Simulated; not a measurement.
Molecule: Na3, net charge 0, doublet state. It need not be the lowest isomer of its formula. 
Geometry from a B3LYP-D3(BJ)/def2-TZVP optimisation:
```
Na
Na 1 3.2177
Na 1 3.2177 2 87.97
```
Charge 0, spin multiplicity 2.

Basis-set convergence of Hartree-Fock and CCSD(T) correlation energies (hartree) with the program. Cores are frozen in the correlated levels unless marked. Open shells are spin-unrestricted. No spin-orbit coupling. Non-relativistic.

The UHF reference is spin-contaminated (<S^2> 0.18 over the pure value in the largest basis). The T1 diagnostic of CCSD in the largest basis is 0.078, which is high, so the coupled-cluster rows are less sure than usual.

```json
[
 {"basis": "def2-SVP", "functions": "45", "E(HF)": "-485.38066", "E(corr, CCSD(T))": "-0.03042"},
 {"basis": "def2-TZVPP", "functions": "96", "E(HF)": "-485.55830", "E(corr, CCSD(T))": "-0.03217"},
 {"basis": "def2-QZVPP", "functions": "174", "E(HF)": "-485.57912", "E(corr, CCSD(T))": "-0.03334"}
]
```

Extrapolating the two largest sets (X = 3 and 4) as X^-3: E(corr) = (64·(-0.03334) - 27·(-0.03217))/37 = -0.0342 Eh, an estimate of the basis-set limit. The largest set recovers 97.5 % of it, the smallest 89.0 %.
